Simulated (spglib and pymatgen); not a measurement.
```cif
data_Cs8Mo8N16
_chemical_formula_sum 'Cs8 Mo8 N16'
_space_group_name_H-M_alt 'Pbcm'
_space_group_IT_number 57
_space_group_name_Hall '-P 2c 2b'
_cell_length_a 8.77016
_cell_length_b 6.20009
_cell_length_c 12.39550
_cell_angle_alpha 90.000
_cell_angle_beta 90.000
_cell_angle_gamma 90.000
loop_
_atom_site_label
_atom_site_type_symbol
_atom_site_symmetry_multiplicity
_atom_site_Wyckoff_symbol
_atom_site_fract_x
_atom_site_fract_y
_atom_site_fract_z
_atom_site_occupancy
Cs1 Cs 4 c 0.12603 0.75000 0.00000 1
Cs2 Cs 4 d 0.62452 0.28632 0.25000 1
Mo1 Mo 4 c 0.37449 0.25000 0.00000 1
Mo2 Mo 4 d 0.12423 0.27226 0.25000 1
N1 N 4 d 0.01627 0.53844 0.25000 1
N2 N 8 e 0.24896 0.25281 0.12499 1
N3 N 4 b 0.50000 0.50000 0.50000 1
```

Q: How many optical modes are there at Γ, of which symmetry, and which show in IR and Raman spectra?

A: Point group mmm, 32 atoms in the primitive cell, 96 modes. Γ = 11Ag + 13B1g + 10B2g + 8B3g + 11Au + 13B1u + 16B2u + 14B3u. Acoustic: B1u + B2u + B3u. IR active: 12B1u + 15B2u + 13B3u. Raman active: 11Ag + 13B1g + 10B2g + 8B3g. Silent: 11Au. (Labels as in phonopy's character tables, standard setting.)

Structure: Materials Project mp-1080845, relaxed with DFT. By spglib and pymatgen, symprec 0.01 Å.
